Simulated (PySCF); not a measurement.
ClI3Si. Atoms are numbered in the order given.

```xyz
5

Cl     0.0000     0.0000     2.5492
Si     0.0000     0.0000     0.4787
I     -2.0126    -1.1620    -0.3147
I      0.0000     2.3239    -0.3147
I      2.0126    -1.1620    -0.3147
```
Charge 0, spin multiplicity 1.

Coordinates come from a PBE-D3(BJ)/def2-SVP optimisation. The def2 effective core potentials stand for the cores of I; spin–orbit coupling is left out.

Method: PySCF with PBE-D3(BJ)/def2-SVP.

Frequencies are harmonic and unscaled.

Modes within 1.5 cm⁻¹ of each other (mostly degenerate sets) share a row, with their intensities summed.

```tsv
mode	ν (cm⁻¹)	IR (km/mol)	Raman (Å⁴/amu)	depolarisation	moving atoms (share of kinetic energy)
1–2	67	0.0	7.9	0.75	I 84 %, Cl 14 %
3	108	0.1	6.6	0.42	I 70 %, Cl 17 %, Si 13 %
4–5	125	2.0	8.5	0.75	Cl 59 %, I 39 %
6	213	0.8	15.0	0.00	I 44 %, Cl 38 %, Si 18 %
7–8	409	268.7	1.9	0.75	Si 89 %, I 10 %
9	554	112.4	4.0	0.30	Si 63 %, Cl 37 %
```
